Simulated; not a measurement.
Input (B3LYP-D3(BJ)/def2-TZVP):

Input for the program:
```yaml
crystal:
  periodic: [false, false, false]
  atoms:
    - {symbol: Bi, position_ang: [-0.02891356, -0.01836388, 0.00265666]}
    - {symbol: Cl, position_ang: [1.44424752, -2.31111103, 0.02980168]}
    - {symbol: Cl, position_ang: [-1.50213649, 2.27449898, -0.02409252]}
basis:
  gaussian:
    orbitals: def2-TZVP
hamiltonian:
  xc: b3lyp
  dispersion: d3bj
total_charge: -1
relax: {f_tol: 0.002, max_steps: 150}
```

Output:

```
Functional definition: B3LYP
integrals: 0.05 GiB planned
931 factors; their error is unknown
mean field: 0.43 GiB planned
mean field evaluation 1: about -30892.1957 eV, gradient 1.1e1 eV
mean field evaluation 2: about -30891.6629 eV, gradient 1.7e1 eV
mean field evaluation 4: about -30892.6113 eV, gradient 6.5e-1 eV
mean field evaluation 8: about -30892.7289 eV, gradient 2.6e-2 eV
mean field evaluation 16: about -30892.7289 eV, gradient 2.2e-5 eV
mean field evaluation 32: about -30892.7289 eV, gradient 7.6e-2 eV
mean field evaluation 64: about -30892.7289 eV, gradient 4.5e-4 eV
mean field evaluation 96: about -30892.7314 eV, gradient 1.7e-1 eV
mean field -30892.72887657 eV, -1135.2868463701 hartree, gradient 1.4e-10 eV, S^2 0.000000; 7 other end points of the search recorded, 0 dependent functions left out
the calculation of the forces begins
reference -30892.72909250 eV, -1135.2868543056 hartree; 29, 29 occupied and 95, 95 virtual orbitals, 931 factors
relax step   1: F+E_penalty+E_count = -30892.89661954 eV  Δ(F+E_penalty+E_count) = +0.000e0 eV  max|allowed force component| = 4.719e-2 eV/Å  Δτ_max = 0.0000 Å  (632 SCF iters, accepted)
these checks for a lower state are left out or cut short: starts, cluster_reference, orbital_swaps, neighbouring_geometries, increment
integrals: 0.05 GiB planned
931 factors; their error is unknown
mean field: 0.43 GiB planned
mean field evaluation 128: about -30892.7292 eV, gradient 2.5e-4 eV
mean field evaluation 160: about -30892.7292 eV, gradient 5.2e-10 eV
mean field -30892.72916042 eV, -1135.2868568015 hartree, gradient 2.3e-10 eV, S^2 0.000000; 0 other end points of the search recorded, 0 dependent functions left out
the calculation of the forces begins
reference -30892.72937699 eV, -1135.2868647604 hartree; 29, 29 occupied and 95, 95 virtual orbitals, 931 factors
relax step   2: F+E_penalty+E_count = -30892.89710297 eV  Δ(F+E_penalty+E_count) = -4.834e-4 eV  max|allowed force component| = 3.169e-3 eV/Å  Δτ_max = 0.0081 Å  (228 SCF iters, accepted)
these checks for a lower state are left out or cut short: starts, cluster_reference, orbital_swaps, neighbouring_geometries, increment
integrals: 0.05 GiB planned
931 factors; their error is unknown
mean field: 0.43 GiB planned
mean field evaluation 192: about -30892.7291 eV, gradient 1.2e-4 eV
mean field -30892.72914865 eV, -1135.2868563691 hartree, gradient 2.9e-10 eV, S^2 0.000000; 0 other end points of the search recorded, 0 dependent functions left out
the calculation of the forces begins
reference -30892.72936520 eV, -1135.2868643272 hartree; 29, 29 occupied and 95, 95 virtual orbitals, 931 factors
relax step   3: F+E_penalty+E_count = -30892.89710508 eV  Δ(F+E_penalty+E_count) = -2.114e-6 eV  max|allowed force component| = 4.097e-4 eV/Å  Δτ_max = 0.0006 Å  (224 SCF iters, accepted)
these checks for a lower state are left out or cut short: starts, cluster_reference, orbital_swaps, neighbouring_geometries, increment
integrals: 0.05 GiB planned
931 factors; their error is unknown
mean field: 0.43 GiB planned
mean field -30892.72914856 eV, -1135.2868563656 hartree, gradient 1.7e-11 eV, S^2 0.000000; 0 other end points of the search recorded, 0 dependent functions left out
the calculation of the forces begins
reference -30892.72936511 eV, -1135.2868643238 hartree; 29, 29 occupied and 95, 95 virtual orbitals, 931 factors
relax step   4: F+E_penalty+E_count = -30892.89710583 eV  Δ(F+E_penalty+E_count) = -7.477e-7 eV  max|allowed force component| = 1.023e-3 eV/Å  Δτ_max = 0.0005 Å  (178 SCF iters, accepted)
these checks for a lower state are left out or cut short: starts, cluster_reference, orbital_swaps, neighbouring_geometries, increment
integrals: 0.05 GiB planned
931 factors; their error is unknown
mean field: 0.43 GiB planned
mean field evaluation 224: about -30892.7291 eV, gradient 2.0e-1 eV
mean field -30892.72915149 eV, -1135.2868564733 hartree, gradient 1.6e-10 eV, S^2 0.000000; 0 other end points of the search recorded, 0 dependent functions left out
the calculation of the forces begins
reference -30892.72936811 eV, -1135.2868644339 hartree; 29, 29 occupied and 95, 95 virtual orbitals, 931 factors
WARN: the results are in doubt because the forces break the atoms' symmetry
relax step   5: F+E_penalty+E_count = -30892.89711036 eV  Δ(F+E_penalty+E_count) = -4.533e-6 eV  max|allowed force component| = 2.662e-3 eV/Å  Δτ_max = 0.0013 Å  (210 SCF iters, accepted)
these checks for a lower state are left out or cut short: starts, cluster_reference, orbital_swaps, neighbouring_geometries, increment
integrals: 0.05 GiB planned
931 factors; their error is unknown
mean field: 0.43 GiB planned
mean field evaluation 256: about -30892.7299 eV, gradient 7.9e-3 eV
mean field -30892.72924967 eV, -1135.2868600813 hartree, gradient 1.3e-10 eV, S^2 0.000000; 0 other end points of the search recorded, 0 dependent functions left out
the calculation of the forces begins
reference -30892.72946665 eV, -1135.2868680552 hartree; 29, 29 occupied and 95, 95 virtual orbitals, 931 factors
relax step   6: F+E_penalty+E_count = -30892.89722637 eV  Δ(F+E_penalty+E_count) = -1.160e-4 eV  max|allowed force component| = 1.483e-2 eV/Å  Δτ_max = 0.0079 Å  (210 SCF iters, accepted)
these checks for a lower state are left out or cut short: starts, cluster_reference, orbital_swaps, neighbouring_geometries, increment
integrals: 0.05 GiB planned
931 factors; their error is unknown
mean field: 0.44 GiB planned
mean field evaluation 288: about -30892.7402 eV, gradient 2.3e-1 eV
mean field -30892.74037686 eV, -1135.2872689982 hartree, gradient 1.9e-6 eV, S^2 0.000000; 0 other end points of the search recorded, 0 dependent functions left out
the calculation of the forces begins
reference -30892.74059443 eV, -1135.2872769936 hartree; 29, 29 occupied and 95, 95 virtual orbitals, 931 factors
relax step   7: F+E_penalty+E_count = -30892.90848889 eV  Δ(F+E_penalty+E_count) = -1.126e-2 eV  max|allowed force component| = 1.419e-1 eV/Å  Δτ_max = 0.0853 Å  (56 SCF iters, accepted)
these checks for a lower state are left out or cut short: starts, cluster_reference, orbital_swaps, neighbouring_geometries, increment
integrals: 0.05 GiB planned
931 factors; their error is unknown
mean field: 0.43 GiB planned
mean field -30892.83156591 eV, -1135.2906201338 hartree, gradient 7.0e-6 eV, S^2 0.000000; 0 other end points of the search recorded, 0 dependent functions left out
the calculation of the forces begins
reference -30892.83178648 eV, -1135.2906282397 hartree; 29, 29 occupied and 95, 95 virtual orbitals, 931 factors
relax step   8: F+E_penalty+E_count = -30892.99999956 eV  Δ(F+E_penalty+E_count) = -9.151e-2 eV  max|allowed force component| = 3.451e-1 eV/Å  Δτ_max = 0.2000 Å  (62 SCF iters, accepted)
these checks for a lower state are left out or cut short: starts, cluster_reference, orbital_swaps, neighbouring_geometries, increment
integrals: 0.05 GiB planned
931 factors; their error is unknown
mean field: 0.44 GiB planned
mean field evaluation 320: about -30892.8707 eV, gradient 6.3e-3 eV
mean field -30892.98763196 eV, -1135.2963554554 hartree, gradient 7.2e-6 eV, S^2 0.000000; 0 other end points of the search recorded, 0 dependent functions left out
the calculation of the forces begins
reference -30892.98785319 eV, -1135.2963635856 hartree; 29, 29 occupied and 95, 95 virtual orbitals, 931 factors
relax step   9: F+E_penalty+E_count = -30893.15707288 eV  Δ(F+E_penalty+E_count) = -1.571e-1 eV  max|allowed force component| = 3.808e-1 eV/Å  Δτ_max = 0.2000 Å  (44 SCF iters, accepted)
these checks for a lower state are left out or cut short: starts, cluster_reference, orbital_swaps, neighbouring_geometries, increment
integrals: 0.05 GiB planned
931 factors; their error is unknown
mean field: 0.44 GiB planned
mean field -30893.17336681 eV, -1135.3031810854 hartree, gradient 8.4e-6 eV, S^2 0.000000; 0 other end points of the search recorded, 0 dependent functions left out
the calculation of the forces begins
reference -30893.17358711 eV, -1135.3031891810 hartree; 29, 29 occupied and 95, 95 virtual orbitals, 931 factors
relax step  10: F+E_penalty+E_count = -30893.34487742 eV  Δ(F+E_penalty+E_count) = -1.878e-1 eV  max|allowed force component| = 3.097e-1 eV/Å  Δτ_max = 0.2000 Å  (38 SCF iters, accepted)
these checks for a lower state are left out or cut short: starts, cluster_reference, orbital_swaps, neighbouring_geometries, increment
integrals: 0.05 GiB planned
931 factors; their error is unknown
mean field: 0.44 GiB planned
mean field -30893.33600460 eV, -1135.3091579139 hartree, gradient 6.9e-6 eV, S^2 0.000000; 0 other end points of the search recorded, 0 dependent functions left out
the calculation of the forces begins
reference -30893.33622342 eV, -1135.3091659552 hartree; 29, 29 occupied and 95, 95 virtual orbitals, 931 factors
relax step  11: F+E_penalty+E_count = -30893.51117203 eV  Δ(F+E_penalty+E_count) = -1.663e-1 eV  max|allowed force component| = 3.229e-1 eV/Å  Δτ_max = 0.1957 Å  (39 SCF iters, accepted)
these checks for a lower state are left out or cut short: starts, cluster_reference, orbital_swaps, neighbouring_geometries, increment
integrals: 0.05 GiB planned
931 factors; their error is unknown
mean field: 0.45 GiB planned
mean field evaluation 352: about -30893.4227 eV, gradient 5.8e-6 eV
mean field -30893.42266619 eV, -1135.3123426684 hartree, gradient 5.7e-6 eV, S^2 0.000000; 0 other end points of the search recorded, 0 dependent functions left out
the calculation of the forces begins
reference -30893.42288600 eV, -1135.3123507462 hartree; 29, 29 occupied and 95, 95 virtual orbitals, 931 factors
relax step  12: F+E_penalty+E_count = -30893.60383307 eV  Δ(F+E_penalty+E_count) = -9.266e-2 eV  max|allowed force component| = 2.720e-1 eV/Å  Δτ_max = 0.1950 Å  (38 SCF iters, accepted)
these checks for a lower state are left out or cut short: starts, cluster_reference, orbital_swaps, neighbouring_geometries, increment
integrals: 0.05 GiB planned
931 factors; their error is unknown
mean field: 0.45 GiB planned
mean field -30893.43559722 eV, -1135.3128178753 hartree, gradient 2.6e-5 eV, S^2 0.000000; 0 other end points of the search recorded, 0 dependent functions left out
the calculation of the forces begins
reference -30893.43581610 eV, -1135.3128259187 hartree; 29, 29 occupied and 95, 95 virtual orbitals, 931 factors
relax step  13: F+E_penalty+E_count = -30893.62327544 eV  Δ(F+E_penalty+E_count) = -1.944e-2 eV  max|allowed force component| = 2.537e-1 eV/Å  Δτ_max = 0.1478 Å  (31 SCF iters, accepted)
these checks for a lower state are left out or cut short: starts, cluster_reference, orbital_swaps, neighbouring_geometries, increment
integrals: 0.05 GiB planned
931 factors; their error is unknown
mean field: 0.45 GiB planned
mean field -30893.44168653 eV, -1135.3130416531 hartree, gradient 2.0e-5 eV, S^2 0.000000; 0 other end points of the search recorded, 0 dependent functions left out
the calculation of the forces begins
reference -30893.44190468 eV, -1135.3130496701 hartree; 29, 29 occupied and 95, 95 virtual orbitals, 931 factors
relax step  14: F+E_penalty+E_count = -30893.62860672 eV  Δ(F+E_penalty+E_count) = -5.331e-3 eV  max|allowed force component| = 6.763e-2 eV/Å  Δτ_max = 0.0444 Å  (31 SCF iters, accepted)
these checks for a lower state are left out or cut short: starts, cluster_reference, orbital_swaps, neighbouring_geometries, increment
integrals: 0.05 GiB planned
931 factors; their error is unknown
mean field: 0.45 GiB planned
mean field -30893.44193557 eV, -1135.3130508051 hartree, gradient 9.4e-6 eV, S^2 0.000000; 0 other end points of the search recorded, 0 dependent functions left out
the calculation of the forces begins
reference -30893.44215388 eV, -1135.3130588278 hartree; 29, 29 occupied and 95, 95 virtual orbitals, 931 factors
relax step  15: F+E_penalty+E_count = -30893.62901117 eV  Δ(F+E_penalty+E_count) = -4.044e-4 eV  max|allowed force component| = 1.951e-3 eV/Å  Δτ_max = 0.0091 Å  (31 SCF iters, accepted)
integrals: 0.05 GiB planned
931 factors; their error is unknown
mean field: 0.45 GiB planned
mean field evaluation 384: about -30893.4419 eV, gradient 5.9e-6 eV
mean field -30893.44193557 eV, -1135.3130508051 hartree, gradient 5.9e-6 eV, S^2 0.000000; 1 other end points of the search recorded, 0 dependent functions left out
the calculation of the forces begins
reference -30893.44215388 eV, -1135.3130588278 hartree; 29, 29 occupied and 95, 95 virtual orbitals, 931 factors
Total energy: -30893.62922948 eV, -1135.3199337293 hartree
Atom 0 at     0.405058     0.250403    -0.964599 Å, force     0.000962     0.000409    -0.001951 eV/Å
Atom 1 at     0.834878    -1.833160     0.504572 Å, force    -0.000307    -0.000418     0.000920 eV/Å
Atom 2 at    -1.326739     1.527782     0.468393 Å, force    -0.000655     0.000010     0.001031 eV/Å
Dipole moment:     0.358348     0.221920    -0.798806 e Å
```
